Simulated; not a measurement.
## A self-consistent single point of SrAl₂ (P1, 6 atoms in the cell) with the unnamed code

Method: LDA (PW92), PAW files made with PBE (plane waves; the unnamed code).

The input file:

Input for the unnamed code:
```yaml
crystal:
  lattice:
    - [0.000000, 4.128745, 4.128745]
    - [4.128745, 0.000000, 4.128745]
    - [4.128745, 4.128745, 0.000000]
  atoms:
    - { symbol: Sr, position: [-0.005415, -0.010618, 0.008706] }
    - { symbol: Sr, position: [0.258239, 0.257678, 0.245646] }
    - { symbol: Al, position: [0.623512, 0.617522, 0.628976] }
    - { symbol: Al, position: [0.121902, 0.623699, 0.634529] }
    - { symbol: Al, position: [0.624503, 0.632067, 0.110104] }
    - { symbol: Al, position: [0.627259, 0.129651, 0.622039] }
kpoints:
  mp_grid:
    grid: [4, 4, 4]
hamiltonian:
  xc: lda
  pseudopotentials:
    paw: { folder: ./paw }
    kind: paw
scf:
  occupations:
    method: gaussian
    width: 0.0073 Ry
output:
  forces: true
  eigenvalues: true
  stress: true
```

The program printed (abridged):

```
WARN basis.ecutwfc = 420 eV, the default
Pseudopotentials: kind: paw
Pseudopotential: Sr, paw, valence charge 10
Pseudopotential: Al, paw, valence charge 3
Crystal: 6 atoms, lattice volume = 140.762 Å³
Basis set: ecut = 420 eV, 2733 PW (Γ)
Bands: 22, of which v1, the nominal top of the filled ones, is band 16 counted from 1 (15 counted from 0)
Symmetry: 1 space group operations
Space group: P1 (ITA 1), of the structure as read, at distance tolerance 5.2e-5 Å
k-points: 36 of 64 (time reversal used)
PAW frozen core: Sr, regenerated for the run's functional, and the local potential with it
PAW frozen core: Al, regenerated for the run's functional, and the local potential with it
Initial density: superposition of atomic densities (chi_scale 0.1, normalization cell, long waves kept (reshape's long-wave potential 0.00 eV rms))
Initial wavefunctions: pseudopotential atomic-orbital guess
Eigensolver: davidson
Functional: x = slater, c = lda
SCF iter   1: F=—  HF=-8942.227435 eV  |F-HF|=—  |Δ(HF+E_count)|=         —  Δρ=1.60e-2  dr2=5.68e-1  ethr=3.10e-3  ⟨swp⟩=10.8  Hψ=6103  notcnv=0
all-band conjugate gradients solve this SCF's bands
preconditioner: auto → Kerker (q_TF=auto, 2.131 Å⁻¹)
SCF iter   2: F=—  HF=-8942.077964 eV  |F-HF|=—  |Δ(HF+E_count)|=   1.49e-1  Δρ=1.04e-2  dr2=2.39e-1  ethr=1.77e-3  ⟨swp⟩=1.1  Hψ=1084  notcnv=0  defer=2
SCF iter   3: F=—  HF=-8941.980904 eV  |F-HF|=—  |Δ(HF+E_count)|=   9.71e-2  Δρ=1.23e-3  dr2=2.43e-3  ethr=7.47e-4  ⟨swp⟩=3.0  Hψ=1302  notcnv=0  defer=11
SCF iter   4: F=—  HF=-8941.980470 eV  |F-HF|=—  |Δ(HF+E_count)|=   4.34e-4  Δρ=3.13e-4  dr2=2.04e-4  ethr=7.60e-6  ⟨swp⟩=2.6  Hψ=1266  notcnv=0  defer=11
SCF iter   5: F=—  HF=-8941.980420 eV  |F-HF|=—  |Δ(HF+E_count)|=   4.97e-5  Δρ=6.38e-5  dr2=1.66e-5  ethr=6.38e-7  ⟨swp⟩=1.9  Hψ=1020  notcnv=0  defer=11
SCF iter   6: F=—  HF=-8941.980418 eV  |F-HF|=—  |Δ(HF+E_count)|=   2.56e-6  Δρ=1.35e-5  dr2=3.66e-7  ethr=5.20e-8  ⟨swp⟩=2.0  Hψ=1010  notcnv=0  defer=43
SCF iter   7: F=-8941.980418 eV  HF=-8941.980418 eV  |F-HF|=3.00e-9  |Δ(HF+E_count)|=   1.77e-8  Δρ=3.10e-6  dr2=9.00e-9  ethr=3.13e-10  ⟨swp⟩=11.8  Hψ=4820  notcnv=0
SCF 1 converged in 7 iterations: F = -8941.980418 eV  dr2 = 9.00e-9
SCF converged after 7 iterations
Free energy (F): -8941.980418 eV
Harris-Foulkes:  -8941.980418 eV  (|F-HF|=3.00e-9)
Internal energy: -8941.957354 eV  (E = F + TS)
E sigma→0 (E₀):  -8941.968886 eV
Entropy (-TS):   -0.023064 eV (-3.844 meV/atom)
Fermi energy:    7.072569 eV
--- Per-component energies (eV) ---
  E_band       = -161.261444
  E_kinetic    = 553.849543
  E_local      = -1431.348110  (includes V_loc(G=0)·N_el)
  E_nonlocal   = 516.174506
  E_hartree    = 365.532659
  E_xc         = -494.764941
  E_vxc        = -426.648198  (∫ρ·V_xc dr)
  E_paw        = -6965.821889  (= ΣΔE_a)
  E_vpaw       = -104.354822  (= ΣTr[D̂ρ^β])
  E_aug_tail   = -0.000045  (compensation charges beyond the density's cutoff)
  E_ewald      = -1486.390214
  E_core_change = 0.811136  (= ΣΔE_core)
  E_smearing   = -0.023064  (= −TS)
  E_closure    = 0.000000  (closes the sum)
  Σ components = -8941.980418   (vs F -8941.980418, Δ=0.00e0)
--- Forces (eV/Å), atoms counted from 1 ---
  atom   1  Sr     0.04853677    -0.04872421     0.30352630
  atom   2  Sr    -0.05460806    -0.04731721    -0.32839840
  atom   3  Al     0.01280714    -0.05256484     0.05240129
  atom   4  Al    -0.12186637    -0.04960614     0.08757680
  atom   5  Al     0.08447557     0.20282219    -0.09044788
  atom   6  Al     0.03065176    -0.00461262    -0.02465810
  max |Σ_I F_I| component: 3.19e-6 eV/Å
--- Stress (GPa, compression-positive) ---
       -2.690603       0.230976       0.023625
        0.230976      -2.754297       0.054021
        0.023625       0.054021      -2.633543
  P = ⅓ Tr σ = -2.6928 GPa (-26.928 kbar)
  The stress holds the Pulay correction. Without it, at fixed plane waves, as pw.x and ABINIT print it: P = -2.7054 GPa
--- Band table (eV; the first three rows and the last of 36) ---
  k-point 0: bands = ["-27.7751", "-27.6766", "-10.0811", "-10.0077", "-9.9466", "-9.7557", "-9.7262", "-9.6884", "-0.9339", "4.1474", "4.7735", "4.8146", "4.8526", "5.5775", "5.6243", "5.6546", "6.0718", "6.0840", "8.5020", "10.5764", "10.5937", "10.6336"]
  k-point 1: bands = ["-27.7665", "-27.6852", "-10.0996", "-10.0185", "-9.9772", "-9.7413", "-9.7145", "-9.6697", "-0.5219", "2.5916", "4.2656", "4.2791", "4.7650", "5.9317", "5.9505", "6.9632", "7.0432", "7.1532", "9.3353", "9.8220", "10.6006", "10.6154"]
  k-point 2: bands = ["-27.7556", "-27.6961", "-10.1166", "-10.0197", "-10.0181", "-9.7236", "-9.7045", "-9.6526", "0.2135", "1.3570", "3.9607", "4.0059", "4.6062", "6.2202", "6.2521", "7.9989", "8.1221", "8.1403", "9.3766", "9.4842", "9.5737", "10.9684"]
  k-point 35: bands = ["-27.7572", "-27.6945", "-10.1145", "-10.0298", "-10.0111", "-9.7251", "-9.7001", "-9.6551", "0.2235", "1.3402", "3.9639", "4.0165", "4.6088", "6.2318", "6.2631", "8.0164", "8.1217", "8.1423", "9.3508", "9.4430", "9.5556", "10.9576"]
```

The run converged in 7 iterations.

The starting cell comes from a database of computed structures (which also holds hypothetical and non-ambient phases and stackings), without a prior relaxation at this level. Its atoms were displaced at random from the sites of space group no. 227. The unnamed code's pressure includes its estimate of the finite-basis (Pulay) stress.
